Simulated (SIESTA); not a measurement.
SIESTA 5.4.2, DFT, PBE, numerical atomic orbitals DZP, PseudoDojo PBE standard norm-conserving (rewritten from UPF to PSML): AlCuCl4, atoms displaced (from the phase in space group 112, mp-28020) (Al2Cl8Cu2), 12 atoms, spin-polarised from a ferromagnetic start (1 μB on Cu), ending non-magnetic. Basis and mesh were picked for this test and aren't claimed converged.

| Item | Result |
|---|---|
| cell | 5.44, 5.44, 9.98 Å; 90, 90, 90° |
| distance to the nearest atom | 2.03 to 2.32 Å |
| task | scf |
| k mesh | 4×4×2 |
| PAO.BasisSize | DZP |
| PAO.EnergyShift | 0.01 Ry |
| MeshCutoff | 300 Ry |
| ElectronicTemperature | 300 K |
| MaxSCFIterations | 200 |
| SCF.DM.Tolerance | 0.0001 |
| Spin | polarized |
| Diag.ParallelOverK | true |
| SolutionMethod | diagon (default) |
| Diag.Algorithm | Divide-and-Conquer (default) |
| SCF.H.Tolerance | 0.001 eV (default) |
| k-points (for each spin) | 23 |
| basis orbitals | 168 |
| electrons | 100 |
| real-space mesh | 60×60×108 |

Settings of this run: SCF.Mixer.Method = linear, SCF.Mixer.Weight = 0.25, SCF.Mixer.History = 6, SCF.Mix = Hamiltonian, SCF.Mix.Spin = all; 2 ranks.

```tsv
iteration	FreeEng (eV)	dDmax	dHmax (eV)
1	-13281.861814	0.812513	9.319702
2	-13930.787876	1.287855	59.742280
3	-14005.474972	0.263337	26.691956
4	-14018.514333	0.223799	10.982899
5	-14021.266558	0.119320	3.260258
6	-14021.603295	0.040580	0.844073
7	-14021.643822	0.009505	0.317544
8	-14021.654303	0.002114	0.183761
9	-14021.658210	0.002076	0.122771
10	-14021.659914	0.001821	0.086846
11	-14021.660726	0.001482	0.063984
12	-14021.661136	0.001158	0.047264
13	-14021.661351	0.000891	0.035037
14	-14021.661469	0.000681	0.026078
15	-14021.661535	0.000521	0.019492
16	-14021.661573	0.000400	0.014632
17	-14021.661595	0.000308	0.011030
18	-14021.661609	0.000238	0.008348
19	-14021.661617	0.000185	0.006342
20	-14021.661622	0.000144	0.004836
21	-14021.661625	0.000113	0.003700
22	-14021.661627	0.000089	0.002840
23	-14021.661629	0.000070	0.002187
24	-14021.661630	0.000055	0.001688
25	-14021.661630	0.000044	0.001307
26	-14021.661630	0.000035	0.001014
27	-14021.661631	0.000028	0.000789
```

It converged after 27 SCF iterations.

Q: Which change of one setting makes this cycle converge in far fewer steps?

A: Several could match; the one computed here: SCF.Mixer.Method = Broyden (15 SCF iterations), all else kept. The first change moves the result by: energy under 0.001 meV/atom, forces (largest component) 0.068 meV/Å, pressure under 0.001 GPa, site moments under 0.001 μB. Counts are of single runs.
